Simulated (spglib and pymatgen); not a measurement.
Film: Tb(FeGe)2, I4/mmm (No. 139), a = b = 3.9249 Å, c = 10.8678 Å, α = β = γ = 90.00°.

Substrate: Cu, Fm-3m (No. 225), a = b = c = 3.5774 Å, α = β = γ = 90.00°; face (001).

How well do low-index faces of Tb(FeGe)2 match Cu (001)? Give a small common cell within about 3 % in length and 1 % in angle.

Several could match; the one computed here: lattice matching after Zur and McGill, cells up to 250 Å², about 3 % in length and 1 % in angle, strain as put on the film; geometry alone, chemistry at the interface ignored.

```
film face  film meshes  substrate meshes  area (Å²)  side 1 (Å)  side 2 (Å)  angle (°)  strain 1 (%)  strain 2 (%)
---------  -----------  ----------------  ---------  ----------  ----------  ---------  ------------  ------------
(001)                2                 5       32.0        5.66        5.66       90.0          +1.9          +1.9
(100)             none                 –          –           –           –          –             –             –
(110)                7                33      211.2       10.73       20.39       74.7          -1.2          +1.1
(101)               10                36      230.4        8.00       28.84       86.8          +1.9          -0.4
```

Cu: Structure: Materials Project mp-30, relaxed with DFT.

The structure is the DFT-relaxed one (GGA, GGA+U or r2SCAN) of Materials Project entry mp-20264. (spglib and pymatgen; tolerance 0.01 Å.)
